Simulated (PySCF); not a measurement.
Gas-phase reaction: 2 O2 + SiF4 + 3 SiH3 = 2 SiF2(OH)2 + Si2H5

Computed with PySCF and rigid-rotor harmonic-oscillator thermochemistry at 1 bar. † marks an energy on the PBE0/def2-TZVP geometry and frequencies; other levels use their own. MP2 freezes the core. Open shells (unrestricted): O2 (multiplicity 3), SiH3 (multiplicity 2), Si2H5 (multiplicity 2); the rest are closed-shell singlets. B3LYP is the form with VWN-RPA correlation. SiF2(OH)2, Si2H5: computed as isolated molecules; such fragments, hydroxides, amides, oligomers or adducts are transient or little studied in the gas. MP2 isn't extrapolated to the basis-set limit.

```json
[
 {"level": "B3LYP/def2-TZVP†", "ΔH°(298 K), kJ": "[?]"},
 {"level": "HF/def2-TZVP†", "ΔH°(298 K), kJ": "-1445"},
 {"level": "MP2/def2-SVP†", "ΔH°(298 K), kJ": "-1553"},
 {"level": "PBE/def2-SVP", "ΔH°(298 K), kJ": "[?]"},
 {"level": "PBE0/def2-QZVP†", "ΔH°(298 K), kJ": "[?]"},
 {"level": "PBE0/def2-SVP†", "ΔH°(298 K), kJ": "-1509"}
]
```

Question: Complete the blanks.

Answer: 
- B3LYP/def2-TZVP†, ΔH°(298 K), kJ: -1569
- PBE/def2-SVP, ΔH°(298 K), kJ: -1451
- PBE0/def2-QZVP†, ΔH°(298 K), kJ: -1615
